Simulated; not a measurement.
Checking a run of the unnamed code on ZnSnP2 (I-42d, 8 atoms in the cell). The aim is a self-consistent single point with DFT, LDA (PW92), plane waves, PAW files made with PBE.

Cell that was meant: a = 6.9946 Å, b = 6.9946 Å, c = 6.9946 Å, α = 131.90°, β = 131.90°, γ = 70.39°.

Part of the input:

Input for the unnamed code:
```yaml
  xc: lda
  pseudopotentials: { paw: { folder: ./paw }, kind: paw }
scf:
  occupations: { method: gaussian, width: 0.68 }
output:
  forces: true
  eigenvalues: true
```

Output, abridged:

```
WARN basis.ecutwfc = 420 eV, the default
WARN dft: RAYON_NUM_THREADS=1 ignored (pool sized by the plan → 1); use --threads N
   [... lines left out ...]
PAW frozen core: P, regenerated for the run's functional, and the local potential with it
Initial density: superposition of atomic densities (chi_scale 0.1, normalization cell, long waves kept (reshape's long-wave potential 0.02 eV rms))
Initial wavefunctions: pseudopotential atomic-orbital guess
Eigensolver: davidson
Functional: x = slater, c = lda
SCF iter   1: F=—  HF=-21157.882657 eV  |F-HF|=—  |Δ(HF+E_count)|=         —  Δρ=3.41e-2  dr2=3.35e0  ethr=3.10e-3  ⟨swp⟩=7.1  Hψ=8766  notcnv=0
all-band conjugate gradients solve this SCF's bands
preconditioner: auto → Resta (q_TF=auto, 2.330 Å⁻¹)
SCF iter   2: F=—  HF=-21157.008449 eV  |F-HF|=—  |Δ(HF+E_count)|=   8.74e-1  Δρ=1.70e-2  dr2=6.01e-1  ethr=3.10e-3  ⟨swp⟩=2.2  Hψ=3384  notcnv=0
   [... lines left out ...]
SCF iter   7: F=—  HF=-21156.847189 eV  |F-HF|=—  |Δ(HF+E_count)|=   1.75e-5  Δρ=6.52e-5  dr2=5.70e-6  ethr=7.27e-8  ⟨swp⟩=2.9  Hψ=3619  notcnv=0
SCF iter   8: F=—  HF=-21156.847189 eV  |F-HF|=—  |Δ(HF+E_count)|=   7.83e-7  Δρ=1.25e-5  dr2=1.29e-7  ethr=7.91e-9  ⟨swp⟩=2.1  Hψ=2809  notcnv=0
SCF iter   9: F=-21156.847189 eV  HF=-21156.847189 eV  |F-HF|=1.10e-8  |Δ(HF+E_count)|=   6.17e-8  Δρ=4.51e-6  dr2=2.52e-8  ethr=1.39e-10  ⟨swp⟩=13.8  Hψ=9910  notcnv=0
SCF 1 converged in 9 iterations: F = -21156.847189 eV  dr2 = 2.52e-8
Free energy (F): -21156.847189 eV
Internal energy: -21156.744479 eV  (E = F + TS)
E sigma→0 (E₀):  -21156.795834 eV
Entropy (-TS):   -0.102710 eV (-12.839 meV/atom)
Fermi energy:    7.132586 eV
--- Forces (eV/Å), atoms counted from 1 ---
  atom   1  Zn     0.00000000     0.00000000    -0.00000000
  atom   2  Zn     0.00000000    -0.00000000    -0.00000000
  atom   3  Sn    -0.00000000    -0.00000000    -0.00000000
  atom   4  Sn    -0.00000000     0.00000000    -0.00000000
  atom   5  P     -0.13492123     0.00000000     0.00000000
  atom   6  P      0.00000000     0.13492123     0.00000000
  atom   7  P      0.13492123     0.00000000     0.00000000
  atom   8  P      0.00000000    -0.13492123     0.00000000
--- Stress (GPa, compression-positive) ---
       -4.338704      -0.000000       0.000000
        0.000000      -4.338704      -0.000000
       -0.000000      -0.000000      -4.399677
  P = ⅓ Tr σ = -4.3590 GPa (-43.590 kbar)
  The stress holds the Pulay correction. Without it, at fixed plane waves, as pw.x and ABINIT print it: P = -4.3805 GPa
```

Task: Is anything amiss in this input, and did it matter?

Result: The run is not sound. The fault is a smearing width that is far too large. A width of many tenths of an electronvolt moves electrons far across the Fermi level or the gap, and the free energy and its derivatives carry a large smearing term. To fix it, use a width small against the gap or band features. The run converged in 9 iterations without an error; against the sound input the free energy goes down by 2.4 meV/atom, the pressure goes from -4.46 to -4.36 GPa and the largest force goes from 0.109 to 0.135 eV/Å.

The sound input it was made from differs as follows (other fixes are possible):
```diff
-  occupations: { method: gaussian, width: 0.68 }
+  occupations: { method: fermi_dirac, width: 0.05 }
```

With that input, the run converged in 9 iterations: free energy E − TS (on the zero of these files) -21156.8278 eV; gap on the k-point mesh 0.88 eV; pressure -4.46 GPa; largest force (vector length) 0.109 eV/Å (DFT, LDA (PW92), plane waves, PAW files made with PBE).

On the sound input: the starting cell comes from a database of computed structures (which also holds hypothetical and non-ambient phases and stackings), without a prior relaxation at this level. Its lattice was rescaled by a random factor within 2.5 % of one. With a pressure of about -4 GPa the cell is away from its equilibrium volume at this level. The unnamed code's pressure includes its estimate of the finite-basis (Pulay) stress. The shifted mesh does not hold Γ, so a gap read on it misses any band edge there.
